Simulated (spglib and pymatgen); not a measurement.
## KLa(PSe3)2 in P2₁/c

Space group P2₁/c (No. 14); a = 12.6414 Å, b = 7.9459 Å, c = 12.0140 Å, α = 90.00°, β = 109.39°, γ = 90.00°

| atom | site | symmetry | x | y | z |
|---|---|---|---|---|---|
| K | 4e | 1 | 0.1284 | 0.0880 | 0.3738 |
| La | 4e | 1 | 0.3511 | 0.8967 | 0.0964 |
| P | 4e | 1 | 0.3247 | 0.4032 | 0.2532 |
| P | 4e | 1 | 0.2110 | 0.6163 | 0.2676 |
| Se | 4e | 1 | 0.2157 | 0.2118 | 0.1393 |
| Se | 4e | 1 | 0.5524 | 0.0271 | 0.3177 |
| Se | 4e | 1 | 0.1301 | 0.7125 | 0.0864 |
| Se | 4e | 1 | 0.6705 | 0.3107 | 0.1339 |
| Se | 4e | 1 | 0.4117 | 0.3104 | 0.4349 |
| Se | 4e | 1 | 0.1120 | 0.5194 | 0.3723 |

### Question
List all atoms of the conventional cell.

### Answer
40 atoms, in fractional coordinates:

| atom | x | y | z |
|---|---|---|---|
| K | 0.1284 | 0.0880 | 0.3738 |
| K | 0.1284 | 0.4120 | 0.8738 |
| K | 0.8716 | 0.5880 | 0.1262 |
| K | 0.8716 | 0.9120 | 0.6262 |
| La | 0.3511 | 0.6033 | 0.5964 |
| La | 0.3511 | 0.8967 | 0.0964 |
| La | 0.6489 | 0.1033 | 0.9036 |
| La | 0.6489 | 0.3967 | 0.4036 |
| P | 0.3247 | 0.0968 | 0.7532 |
| P | 0.3247 | 0.4032 | 0.2532 |
| P | 0.6753 | 0.5968 | 0.7468 |
| P | 0.6753 | 0.9032 | 0.2468 |
| P | 0.2110 | 0.6163 | 0.2676 |
| P | 0.2110 | 0.8837 | 0.7676 |
| P | 0.7890 | 0.1163 | 0.2324 |
| P | 0.7890 | 0.3837 | 0.7324 |
| Se | 0.2157 | 0.2118 | 0.1393 |
| Se | 0.2157 | 0.2882 | 0.6393 |
| Se | 0.7843 | 0.7118 | 0.3607 |
| Se | 0.7843 | 0.7882 | 0.8607 |
| Se | 0.4476 | 0.5271 | 0.1823 |
| Se | 0.4476 | 0.9729 | 0.6823 |
| Se | 0.5524 | 0.0271 | 0.3177 |
| Se | 0.5524 | 0.4729 | 0.8177 |
| Se | 0.1301 | 0.7125 | 0.0864 |
| Se | 0.1301 | 0.7875 | 0.5864 |
| Se | 0.8699 | 0.2125 | 0.4136 |
| Se | 0.8699 | 0.2875 | 0.9136 |
| Se | 0.3295 | 0.6893 | 0.8661 |
| Se | 0.3295 | 0.8107 | 0.3661 |
| Se | 0.6705 | 0.1893 | 0.6339 |
| Se | 0.6705 | 0.3107 | 0.1339 |
| Se | 0.4117 | 0.1896 | 0.9349 |
| Se | 0.4117 | 0.3104 | 0.4349 |
| Se | 0.5883 | 0.6896 | 0.5651 |
| Se | 0.5883 | 0.8104 | 0.0651 |
| Se | 0.1120 | 0.5194 | 0.3723 |
| Se | 0.1120 | 0.9806 | 0.8723 |
| Se | 0.8880 | 0.0194 | 0.1277 |
| Se | 0.8880 | 0.4806 | 0.6277 |

The structure is the DFT-relaxed one (GGA, GGA+U or r2SCAN) of Materials Project entry mp-571662. Analysis: spglib and pymatgen, 0.01 Å.
